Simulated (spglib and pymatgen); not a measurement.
```yaml
crystal:
  lattice:
    - [3.70213, 0.00000, 0.00000]
    - [0.00000, 3.70213, 0.00000]
    - [0.00000, 0.00000, 3.70213]
  atoms:
    - { symbol: Cu, position: [0.00000, 0.00000, 0.00000] }
    - { symbol: Ni, position: [0.00000, 0.50000, 0.50000] }
    - { symbol: Ni, position: [0.50000, 0.00000, 0.50000] }
    - { symbol: Ni, position: [0.50000, 0.50000, 0.00000] }
    - { symbol: N, position: [0.50000, 0.50000, 0.50000] }
```

### Question
Write the same structure as an XYZ file.

### Answer

```xyz
5
Lattice="3.7021 0.0000 0.0000 0.0000 3.7021 0.0000 0.0000 0.0000 3.7021" Properties=species:S:1:pos:R:3 pbc="T T T"
Cu     0.0000     0.0000     0.0000
Ni     0.0000     1.8511     1.8511
Ni     1.8511     0.0000     1.8511
Ni     1.8511     1.8511     0.0000
N      1.8511     1.8511     1.8511
```

Structure: Materials Project mp-1017556, relaxed with DFT. Analysis: spglib and pymatgen, 0.01 Å.
